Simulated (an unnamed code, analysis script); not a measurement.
# Fixed-spin-moment curve of Mn3Si, part 2 of 2

Wanted: E(M), the field that holds each moment, and the spin susceptibility of Mn3Si.

unnamed code; PBE, PAW set soft_2.

So far. Step 3 (Mesh refined): The run ends ferrimagnetic, with a net moment of 1.00 μB a cell, against 1.01 μB on the first mesh. Step 4 (The non-magnetic reference): The free collinear run lies 575 meV below it.

### Step 6. Total moment fixed at 0.5 μB

Level of this step: unnamed-code DFT, collinear, total moment fixed by two Fermi levels; PBE, PAW default (unnamed code).

Two Fermi levels, one a spin, hold the total moment exactly, which reaches states that a free run would leave.

Input file input.yaml:

```yaml
crystal:
  lattice:
    - [0.0, 2.861, 2.861]
    - [2.861, 0.0, 2.861]
    - [2.861, 2.861, 0.0]
  atoms:
    - { symbol: Mn, position: [0.5, 0.5, 0.5], spin: 0.1666 }
    - { symbol: Mn, position: [0.25, 0.25, 0.25], spin: 0.1667 }
    - { symbol: Mn, position: [0.75, 0.75, 0.75], spin: 0.1667 }
    - { symbol: Si, position: [0.0, 0.0, 0.0] }
magnetization:
  spin_polarized: true
  initial_magnetization: 0.5
  spin_locking: { lock_magnetization: hard }
kpoints:
  mp_grid: { grid: [12, 12, 12] }
hamiltonian:
  xc: pbe
scf:
  occupations: { method: fermi_dirac, width: 0.05 }
  max_iter: 120
  convergence: { dr2_threshold: 1.0e-08 }
basis:
  ecutwfc: 420.0
```

Command:

```bash
> dft run input.yaml --threads 1 --pin off --max-ram 2560MiB --backend cpu --events-out ev --progress --plain --runs-dir out
```

Numbers of over 12 decimals in the logs are rounded to 6 here.

Log:

```text
[...]
Crystal: 4 atoms, lattice volume = 46.836 Å³
Basis set: ecut = 420 eV, 941 PW (Γ)
Bands: 30, of which v1, the nominal top of the filled ones, is band 25 counted from 1 (24 counted from 0)
Symmetry: 48 space group operations
[...]
k-points: 72 of 1728
[...]
Starting moments: Σ|m| = 0.5 μB on 3 of 4 sites
[...]
SCF iter   1: F=—  HF=-12331.328942 eV  |F-HF|=—  |Δ(HF+E_count)|=         —  Δρ=6.66e-2 (↑5.82e-2 ↓6.66e-2)  dr2=2.52e0  dr2_m=7.79e-1  M=0.500 μB ∫|m|=1.106 μB  β_m=0.30  ethr=3.10e-3  ⟨swp⟩=5.5  Hψ=15375  notcnv=0
[...]
SCF iter  14: F=-12333.408314 eV  HF=-12333.408314 eV  |F-HF|=4.50e-9  |Δ(HF+E_count)|=   2.89e-9  Δρ=2.08e-6 (↑2.08e-6 ↓1.18e-6)  dr2=4.93e-9  dr2_m=1.51e-10  M=0.500 μB ∫|m|=5.220 μB  ethr=1.36e-11  ⟨swp⟩=1.5  Hψ=11968  notcnv=0
SCF 1 converged in 14 iterations: F = -12333.408314 eV  dr2 = 4.93e-9
[...]
SCF converged after 14 iterations
Stability checked in part: among states of this total moment the steps that led to this state did not find it unstable. No probe was made; neither looks for a lower state of another moment (fixed_total_moment; see scf.lower_state_search)
Magnetization: 0.5000 μB (24.7500 up, 24.2500 down)
Absolute magnetization: 5.2197 μB (∫|ρ↑−ρ↓|, with the PAW one-centre terms)
[...]
Per-site moments (μB) at R_I (Å): [(2.635712, 1.022051), (-1.117426, 1.022051), (-1.117426, 1.022051), (0.053019, 1.022051)]
Free energy (F): -12333.408314 eV
[...]
Internal energy: -12333.365465 eV  (E = F + TS)
E sigma→0 (E₀):  -12333.386890 eV
Entropy (-TS):   -0.042848 eV (-10.712 meV/atom)
Fermi energy:    17.621927 (↑ 17.290624, ↓ 17.953230) eV
[...]
```

The job ended after 36 s (1 thread of Arm Neoverse N1, shared host; peak memory 0.46 GiB).

The energy is -411 meV from the state without spin, and the largest site carries 2.64 μB, while atom no. 2 (Mn) stands against the total with -1.1 μB.

### Step 7. Total moment fixed at 1 μB

input.yaml, the sections that differ from step 6:

```yaml
crystal:
  lattice:
    - [0.0, 2.861, 2.861]
    - [2.861, 0.0, 2.861]
    - [2.861, 2.861, 0.0]
  atoms:
    - { symbol: Mn, position: [0.5, 0.5, 0.5], spin: 0.3334 }
    - { symbol: Mn, position: [0.25, 0.25, 0.25], spin: 0.3333 }
    - { symbol: Mn, position: [0.75, 0.75, 0.75], spin: 0.3333 }
    - { symbol: Si, position: [0.0, 0.0, 0.0] }
magnetization:
  spin_polarized: true
  initial_magnetization: 1.0
  spin_locking: { lock_magnetization: hard }
# kpoints, hamiltonian, scf, basis: as in step 6
```

Log:

```text
[...]
Crystal: 4 atoms, lattice volume = 46.836 Å³
Basis set: ecut = 420 eV, 941 PW (Γ)
Bands: 30, of which v1, the nominal top of the filled ones, is band 25 counted from 1 (24 counted from 0)
Symmetry: 48 space group operations
[...]
k-points: 72 of 1728
[...]
Starting moments: Σ|m| = 1 μB on 3 of 4 sites
[...]
Absolute magnetization: 4.5784 μB (∫|ρ↑−ρ↓|, with the PAW one-centre terms)
[...]
Per-site moments (μB) at R_I (Å): [(2.592641, 1.022051), (-0.838525, 1.022051), (-0.838525, 1.022051), (0.041452, 1.022051)]
Free energy (F): -12333.572157 eV
[...]
Internal energy: -12333.552445 eV  (E = F + TS)
E sigma→0 (E₀):  -12333.562301 eV
Entropy (-TS):   -0.019712 eV (-4.928 meV/atom)
Fermi energy:    17.261820 (↑ 17.259249, ↓ 17.527468) eV
[...]
[key lines of the parts left out:]
SCF converged after 14 iterations
Magnetization: 1.0000 μB (25.0000 up, 24.0000 down)
```

The job ended after 36 s (1 thread; peak memory 0.46 GiB).

The energy is -574 meV from the state without spin, and the largest site carries 2.59 μB, while atom no. 2 (Mn) stands against the total with -0.84 μB.

### Step 8. Total moment fixed at 2.5 μB

input.yaml, the sections that differ from step 7:

```yaml
crystal:
  lattice:
    - [0.0, 2.861, 2.861]
    - [2.861, 0.0, 2.861]
    - [2.861, 2.861, 0.0]
  atoms:
    - { symbol: Mn, position: [0.5, 0.5, 0.5], spin: 0.8334 }
    - { symbol: Mn, position: [0.25, 0.25, 0.25], spin: 0.8333 }
    - { symbol: Mn, position: [0.75, 0.75, 0.75], spin: 0.8333 }
    - { symbol: Si, position: [0.0, 0.0, 0.0] }
magnetization:
  spin_polarized: true
  initial_magnetization: 2.5
  spin_locking: { lock_magnetization: hard }
# kpoints, hamiltonian, scf, basis: as in step 7
```

Log:

```text
[...]
Crystal: 4 atoms, lattice volume = 46.836 Å³
Basis set: ecut = 420 eV, 941 PW (Γ)
Bands: 31, of which v1, the nominal top of the filled ones, is band 25 counted from 1 (24 counted from 0)
Symmetry: 48 space group operations
[...]
k-points: 72 of 1728
[...]
Starting moments: Σ|m| = 2.5 μB on 3 of 4 sites
[...]
Absolute magnetization: 2.5686 μB (∫|ρ↑−ρ↓|, with the PAW one-centre terms)
[...]
Per-site moments (μB) at R_I (Å): [(2.026763, 1.022051), (0.198659, 1.022051), (0.198659, 1.022051), (0.00180808, 1.022051)]
Free energy (F): -12333.425668 eV
[...]
Internal energy: -12333.391519 eV  (E = F + TS)
E sigma→0 (E₀):  -12333.408593 eV
Entropy (-TS):   -0.034150 eV (-8.537 meV/atom)
Fermi energy:    17.036756 (↑ 17.085749, ↓ 16.987764) eV
[...]
[key lines of the parts left out:]
SCF converged after 14 iterations
Magnetization: 2.5000 μB (25.7500 up, 23.2500 down)
```

Wall time 35 s (1 thread); peak memory 0.47 GiB.

The energy is -428 meV from the state without spin, and the largest site carries 2.03 μB.

### Step 9. Total moment fixed at 4.5 μB

input.yaml, the sections that differ from step 8:

```yaml
crystal:
  lattice:
    - [0.0, 2.861, 2.861]
    - [2.861, 0.0, 2.861]
    - [2.861, 2.861, 0.0]
  atoms:
    - { symbol: Mn, position: [0.5, 0.5, 0.5], spin: 1.5 }
    - { symbol: Mn, position: [0.25, 0.25, 0.25], spin: 1.5 }
    - { symbol: Mn, position: [0.75, 0.75, 0.75], spin: 1.5 }
    - { symbol: Si, position: [0.0, 0.0, 0.0] }
magnetization:
  spin_polarized: true
  initial_magnetization: 4.5
  spin_locking: { lock_magnetization: hard }
# kpoints, hamiltonian, scf, basis: as in step 8
```

Log:

```text
[...]
Crystal: 4 atoms, lattice volume = 46.836 Å³
Basis set: ecut = 420 eV, 941 PW (Γ)
Bands: 33, of which v1, the nominal top of the filled ones, is band 25 counted from 1 (24 counted from 0)
Symmetry: 48 space group operations
[...]
k-points: 72 of 1728
[...]
Starting moments: Σ|m| = 4.5 μB on 3 of 4 sites
[...]
Absolute magnetization: 4.6521 μB (∫|ρ↑−ρ↓|, with the PAW one-centre terms)
[...]
Per-site moments (μB) at R_I (Å): [(1.894474, 1.022051), (1.259271, 1.022051), (1.259271, 1.022051), (-0.040092, 1.022051)]
Free energy (F): -12333.070015 eV
[...]
Internal energy: -12333.007800 eV  (E = F + TS)
E sigma→0 (E₀):  -12333.038907 eV
Entropy (-TS):   -0.062215 eV (-15.554 meV/atom)
Fermi energy:    17.277557 (↑ 17.519408, ↓ 17.035707) eV
[...]
[key lines of the parts left out:]
SCF converged after 14 iterations
Magnetization: 4.5000 μB (26.7500 up, 22.2500 down)
```

Elapsed: 38 s, on 1 thread; peak memory 0.46 GiB.

The energy is -72.2 meV from the state without spin, and the largest site carries 1.89 μB.

The other 5 runs of this kind were made alike; their results stand in the table below.

### Step 10. No field, tight threshold

A field gives a second route to the same curve. A thousand tesla shift each spin by 58 meV, and the threshold is tightened so that small induced moments are resolved.

Input file input.yaml:

```yaml
crystal:
  lattice:
    - [0.0, 2.861, 2.861]
    - [2.861, 0.0, 2.861]
    - [2.861, 2.861, 0.0]
  atoms:
    - { symbol: Mn, position: [0.5, 0.5, 0.5], spin: 2.59 }
    - { symbol: Mn, position: [0.25, 0.25, 0.25], spin: -0.84 }
    - { symbol: Mn, position: [0.75, 0.75, 0.75], spin: -0.84 }
    - { symbol: Si, position: [0.0, 0.0, 0.0] }
magnetization:
  spin_polarized: true
kpoints:
  mp_grid: { grid: [12, 12, 12] }
hamiltonian:
  xc: pbe
scf:
  occupations: { method: fermi_dirac, width: 0.05 }
  max_iter: 120
  convergence: { dr2_threshold: 1.0e-10 }
basis:
  ecutwfc: 420.0
```

Log:

```text
[...]
Crystal: 4 atoms, lattice volume = 46.836 Å³
Basis set: ecut = 420 eV, 941 PW (Γ)
Bands: 32, of which v1, the nominal top of the filled ones, is band 25 counted from 1 (24 counted from 0)
Symmetry: 48 space group operations
[...]
k-points: 72 of 1728
[...]
Starting moments: Σ|m| = 4.27 μB on 3 of 4 sites
[...]
Absolute magnetization: 4.5709 μB (∫|ρ↑−ρ↓|, with the PAW one-centre terms)
[...]
Per-site moments (μB) at R_I (Å): [(2.591731, 1.022051), (-0.835538, 1.022051), (-0.835538, 1.022051), (0.041426, 1.022051)]
Free energy (F): -12333.572312 eV
[...]
Internal energy: -12333.552198 eV  (E = F + TS)
E sigma→0 (E₀):  -12333.562255 eV
Entropy (-TS):   -0.020114 eV (-5.028 meV/atom)
Fermi energy:    17.258928 eV
[...]
[key lines of the parts left out:]
SCF converged after 15 iterations
Magnetization: 1.0054 μB (25.0027 up, 23.9973 down)
```

The job ended after 39 s (1 thread; peak memory 0.48 GiB).

The net moment is 1.00 μB a cell.

### Step 11. Field of 1500 T

Edit input.yaml of step 10 so:

```diff
@@ -12,2 +12,3 @@
   spin_polarized: true
+  magnetic_field: 1500.0
 kpoints:
```

Log:

```text
[...]
Crystal: 4 atoms, lattice volume = 46.836 Å³
Basis set: ecut = 420 eV, 941 PW (Γ)
Bands: 32, of which v1, the nominal top of the filled ones, is band 25 counted from 1 (24 counted from 0)
Symmetry: 48 space group operations
[...]
k-points: 72 of 1728
[...]
Starting moments: Σ|m| = 4.27 μB on 3 of 4 sites
[...]
Absolute magnetization: 4.4924 μB (∫|ρ↑−ρ↓|, with the PAW one-centre terms)
[...]
Per-site moments (μB) at R_I (Å): [(2.580398, 1.022051), (-0.805036, 1.022051), (-0.805036, 1.022051), (0.040914, 1.022051)]
Free energy (F): -12333.661153 eV
[...]
Internal energy: -12333.638844 eV  (E = F + TS)
E sigma→0 (E₀):  -12333.649998 eV
Entropy (-TS):   -0.022309 eV (-5.577 meV/atom)
Fermi energy:    17.167631 eV
[...]
[key lines of the parts left out:]
SCF converged after 16 iterations
Magnetization: 1.0575 μB (25.0287 up, 23.9713 down)
```

The job ended after 35 s (1 thread; peak memory 0.46 GiB).

The net moment is 1.06 μB a cell.

The other 2 runs of this kind were made alike; their results stand in the table below.

### Step 12. Side runs that gave no result

| changed | outcome |
| --- | --- |
| hamiltonian.hubbard | refused or stopped by the program |

### Step 13. Analysis

The energy less the state without spin by total moment:

```
total moment (μB/cell)  energy less the state without spin (meV/cell)
                  0.00                                              0
                  0.50                                           -411
                  1.00                                           -574
                  1.50                                           -517
                  2.00                                           -463
                  2.50                                           -428
                  3.00                                           -402
                  3.50                                           -311
                  4.00                                           -195
                  4.50                                          -72.2
```

The field that holds a moment is half the difference of the two Fermi levels over μB.

Table of field that holds the moment by total moment:

```
total moment (μB/cell)  field that holds the moment (T)
                  0.50                            -5724
                  1.00                            -2317
                  1.50                             2148
                  2.00                             1578
                  2.50                              846
                  3.00                             1787
                  3.50                             3786
                  4.00                             4199
                  4.50                             4178
```

Site moments:

```
total (μB)  Mn no. 1 (μB)  Mn no. 2 (μB)  Mn no. 3 (μB)  Si no. 4 (μB)
       0.5          2.636         -1.117         -1.117          0.053
         1          2.593        -0.8385        -0.8385         0.0415
       1.5          2.443        -0.5161        -0.5161         0.0308
         2          2.251         -0.167         -0.167         0.0165
       2.5          2.027         0.1987         0.1987         0.0018
         3          1.841         0.5422         0.5422        -0.0108
       3.5          1.876          0.772          0.772        -0.0197
         4          1.901          1.008          1.008         -0.029
       4.5          1.895          1.259          1.259        -0.0401
```

Total moment against field:

```
field (T)  total moment (μB/cell)
        0                    1.01
      300                    1.01
      600                    1.02
     1500                    1.06
```

The curve does not join the state without spin smoothly (the slope dE/dM at the first moment does not lead to it, since local moments or a jump lie between), so that state is only the zero of energy, and no Stoner or Landau analysis is made.

### Step 14. What came out

| Quantity | Value |
| --- | --- |
| state of the free run | ferrimagnetic |
| net moment of the free run | 1.00 μB |
| energy of the free run from the state without spin | -575 meV a cell |
| lowest of the fixed moments tried | M = 1 μB, -574 meV |
| dM/dB between 0 and 300 T | 0.0126 μB a cell per 1000 T |

At this level the system is magnetic: the free run keeps 2.59 μB on the largest site. No other order was typed. Among the fixed moments, E(M) falls 574 meV below the state without spin and is lowest near 1 μB on this grid. The free run ended ferrimagnetic, so the fixed totals need not lie on its branch. The field acts on spins alone. The 13 fixed-moment and field runs took 7.8 min of wall time, added up. Energies are free energies at a smearing of 0.05 eV, and with partly filled levels differences shift, at times strongly, as the smearing goes to zero.

[Logs and program files are shortened in this print: banners, set-up blocks, solver, clock and traceback lines can be left out without a mark of their own.]

[Logs are printed without paths, hosts, clocks, repeated set-up lines and the standing remarks that a program may print on its own settings, such as how far it seeks lower states.]

[Hosts, paths, dates, database ids (printed as entryN), source tags and the programs' standing remarks are cut or masked in the printed files.]
